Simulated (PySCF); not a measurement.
SMILES O[SiH2]OC (CH₆O₂Si), B3LYP/def2-SVP optimised geometry.

```
10

C      1.04    -1.21    -0.40
O      0.19    -0.17     0.00
Si    -1.47    -0.17     0.00
O     -2.01     1.40     0.00
H      0.69    -1.72    -1.32
H      2.04    -0.80    -0.60
H      1.15    -1.98     0.40
H     -2.04    -0.77     1.23
H     -1.92    -0.93    -1.21
H     -1.67     1.98    -0.70
```

Density from B3LYP/def2-TZVP (PySCF) at that geometry.

Minimum of the electron density along straight lines between bonded atoms, close to the bond critical point (lines longer than 1.1 times the sum of covalent radii, or with two minima, are not listed):

```tsv
bond	length / Å	ρ at the minimum / e bohr⁻³	∇²ρ there / e bohr⁻⁵	position (fraction from the first atom)
C1–O2	1.407	0.258	-0.53	0.35
O2–Si3	1.662	0.133	0.75	0.59
Si3–O4	1.656	0.136	0.76	0.41
C1–H5	1.107	0.276	-0.95	0.65
C1–H6	1.102	0.281	-0.98	0.65
C1–H7	1.106	0.278	-0.96	0.65
Si3–H8	1.485	0.126	0.12	0.49
Si3–H9	1.497	0.122	0.12	0.49
O4–H10	0.965	0.352	-2.36	0.80
```
